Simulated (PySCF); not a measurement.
Gas-phase reaction: CH2CF2 + CH2 ⇌ 2 F + C3H4 (allene)

Computed with PySCF and rigid-rotor harmonic-oscillator thermochemistry at 1 bar. † marks an energy on the PBE0/def2-TZVP geometry and frequencies; other levels use their own. MP2 and CCSD(T) freeze the core. Open shells (unrestricted): CH2 (multiplicity 3), F (multiplicity 2); the rest are closed-shell singlets. Spin-orbit splitting is ignored; it lowers the true energy and changes the entropy of F. MP2 isn't extrapolated to the basis-set limit. CCSD(T) isn't extrapolated to the basis-set limit.

| level | ΔH°(298 K), kJ |
|---|---|
| BLYP/def2-TZVP† | 312 |
| CCSD(T)/def2-SVP† | 288 |
| CCSD(T)/def2-TZVPP† | 299 |
| MP2/def2-SVP† | (withheld) |
| PBE/def2-SVP | 377 |
| PBE/def2-TZVP† | (withheld) |
| PBE0/def2-SVP† | (withheld) |
| PBE0/def2-TZVP | (withheld) |
| LDA/def2-TZVP† | 451 |

Q: Complete the blanks.

A: 
- MP2/def2-SVP†, ΔH°(298 K), kJ: 329
- PBE/def2-TZVP†, ΔH°(298 K), kJ: 345
- PBE0/def2-SVP†, ΔH°(298 K), kJ: 337
- PBE0/def2-TZVP, ΔH°(298 K), kJ: 316
